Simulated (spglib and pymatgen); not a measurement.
**Ba$_{2}$NF in R-3m**

Space group R-3m, hexagonal axes (No. 166); a = 4.022 Å, b = 4.022 Å, c = 20.025 Å, α = 90.00°, β = 90.00°, γ = 120.00°

```tsv
atom	site	symmetry	x	y	z
Ba	6c	3m	0.0000	0.0000	0.2424
N	3b	-3m	0.0000	0.0000	0.5000
F	3a	-3m	0.0000	0.0000	0.0000
```

Question: Expand the sites to the full conventional cell.

Answer: 12 atoms, in fractional coordinates:

| atom | x | y | z |
|---|---|---|---|
| Ba | 0.0000 | 0.0000 | 0.2424 |
| Ba | 0.0000 | 0.0000 | 0.7576 |
| Ba | 0.3333 | 0.6667 | 0.4243 |
| Ba | 0.3333 | 0.6667 | 0.9091 |
| Ba | 0.6667 | 0.3333 | 0.0909 |
| Ba | 0.6667 | 0.3333 | 0.5757 |
| N | 0.0000 | 0.0000 | 0.5000 |
| N | 0.3333 | 0.6667 | 0.1667 |
| N | 0.6667 | 0.3333 | 0.8333 |
| F | 0.0000 | 0.0000 | 0.0000 |
| F | 0.3333 | 0.6667 | 0.6667 |
| F | 0.6667 | 0.3333 | 0.3333 |

Coordinates from mp-1018096 of the Materials Project (computed, not measured). By spglib and pymatgen, symprec 0.01 Å.
